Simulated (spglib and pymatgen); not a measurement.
## Nd₂Se₃: a form to analyse

An unreduced description of a crystal follows.

```
CELL_PARAMETERS angstrom
     -8.94113     0.00000    26.78988
     -4.47056    -4.47056    13.39494
      0.00000     0.00000    26.78988
ATOMIC_POSITIONS crystal
  Nd 0.82012 0.54433 0.30698
  Nd 0.32012 0.54433 0.38968
  Nd 0.94304 0.02737 0.64819
  Nd 0.92608 0.06129 0.31959
  Nd 0.71416 0.02737 0.04847
  Nd 0.42608 0.81545 0.69251
  Nd 0.19720 0.27321 0.52111
  Nd 0.95104 0.04433 0.96741
  Nd 0.68920 0.04433 0.72925
  Nd 0.45104 0.78249 0.34833
  Nd 0.44304 0.81545 0.00415
  Nd 0.82012 0.54433 0.63968
  Nd 0.18920 0.30617 0.84833
  Nd 0.69720 0.06129 0.37707
  Nd 0.32012 0.54433 0.05698
  Nd 0.21416 0.27321 0.17555
  Se 0.07369 0.39993 0.68757
  Se 0.21350 0.40393 0.33379
  Se 0.56655 0.68873 0.05031
  Se 0.06759 0.89077 0.03629
  Se 0.07265 0.38571 0.03376
  Se 0.06655 0.90707 0.69114
  Se 0.42674 0.68473 0.98015
  Se 0.71350 0.89797 0.33677
  Se 0.91403 0.19789 0.81899
  Se 0.57369 0.18159 0.54674
  Se 0.57310 0.68473 0.71651
  Se 0.56714 0.19069 0.21949
  Se 0.21095 0.39993 0.00909
  Se 0.72621 0.89077 0.66037
  Se 0.22621 0.38571 0.66290
  Se 0.41403 0.70295 0.31646
  Se 0.92929 0.18159 0.14992
  Se 0.92674 0.19069 0.47717
  Se 0.07310 0.89797 0.35989
  Se 0.71095 0.90707 0.00552
  Se 0.42929 0.68873 0.64635
  Se 0.57265 0.19789 0.87767
  Se 0.06714 0.40393 0.36287
  Se 0.56759 0.70295 0.38020
```

Task: Reduce this cell to its standard setting and name the space group.

Result: Tetragonal, point group -42m, Pearson symbol tI80; the primitive cell holds 40 atoms. Sites, in one of the equivalent choices of origin:

Space group I-42d (No. 122); a = 8.9411 Å, b = 8.9411 Å, c = 26.7899 Å, α = 90.00°, β = 90.00°, γ = 90.00°

```json
[
 {"atom": "Nd", "site": "16e", "symmetry": "1", "x": "0.2585", "y": "0.1356", "z": "0.0393"},
 {"atom": "Nd", "site": "8c", "symmetry": "2..", "x": "0.0000", "y": "0.0000", "z": "0.1663"},
 {"atom": "Nd", "site": "8d", "symmetry": ".2.", "x": "0.2500", "y": "0.1191", "z": "0.3750"},
 {"atom": "Se", "site": "16e", "symmetry": "1", "x": "0.3186", "y": "0.0722", "z": "0.1456"},
 {"atom": "Se", "site": "16e", "symmetry": "1", "x": "0.1768", "y": "0.4298", "z": "0.3164"},
 {"atom": "Se", "site": "16e", "symmetry": "1", "x": "0.1732", "y": "0.0793", "z": "0.2664"}
]
```

Coordinates from mp-32688 of the Materials Project (computed, not measured). By spglib and pymatgen, symprec 0.01 Å.
